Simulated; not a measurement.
## Relaxation of the atoms of BaMgF₄ (P1, 12 atoms in the cell) at several settings

```
BaMgF4
1.0
    2.08093    -7.10175     0.00000
    2.08093     7.10175     0.00000
    0.00000     0.00000     5.76609
Ba Mg F
2 2 8
Cartesian
  1.94496   5.12592   1.53304
  2.25255  -5.09312   4.28587
  2.06732  -1.43039   4.30844
  2.14979   1.40333   1.58536
  2.03095  -2.66827   3.01342
  2.09817   2.53619   2.66128
  2.14584   2.66711   0.02671
  1.99743  -2.68244   5.63737
  2.13213   0.00700   2.90628
  2.06032   0.06133  -0.08778
  2.06691   5.97966   4.39819
  2.02479  -5.90631   1.44532
```

Base: PBEsol, default PAW files made with PBE. Its settings: kpoints.mp_grid.grid = 4 4 3; hamiltonian.xc = pbesol; hamiltonian.pseudopotentials = {kind: paw} (the program's default PAW files); scf.occupations.method = gaussian; scf.occupations.width = 0.0007 Ry. Starting volume 14.20 Å³ per atom.

Each line gives the change from the base single point and the result:

- atoms moved at random; relax: default → atoms; relax.f_tol: default → 0.1 eV/Å: pressure 0.45 GPa; largest force (vector length) 0.016 eV/Å; relaxation steps 6; free energy against the base single point -154.7 meV/atom.
- atoms moved at random; relax: default → atoms; relax.f_tol: default → 0.03 eV/Å: pressure 0.45 GPa; largest force (vector length) 0.016 eV/Å; relaxation steps 7; free energy against the base single point -154.7 meV/atom.
- atoms moved at random; scf.convergence.dr2_threshold: default (1e-07 eV) → 0.001 eV; relax: default → atoms; relax.f_tol: default → 0.03 eV/Å: pressure 0.45 GPa; largest force (vector length) 0.024 eV/Å; relaxation steps 6; free energy against the base single point -154.7 meV/atom.

The starting cell comes from a database of computed structures (which also holds hypothetical and non-ambient phases and stackings), without a prior relaxation at this level. Its atoms were displaced at random from the sites of space group no. 63. In the base run, forces exceed 1 eV/Å. The program's pressure includes its estimate of the finite-basis (Pulay) stress.

Keys are those of the program.
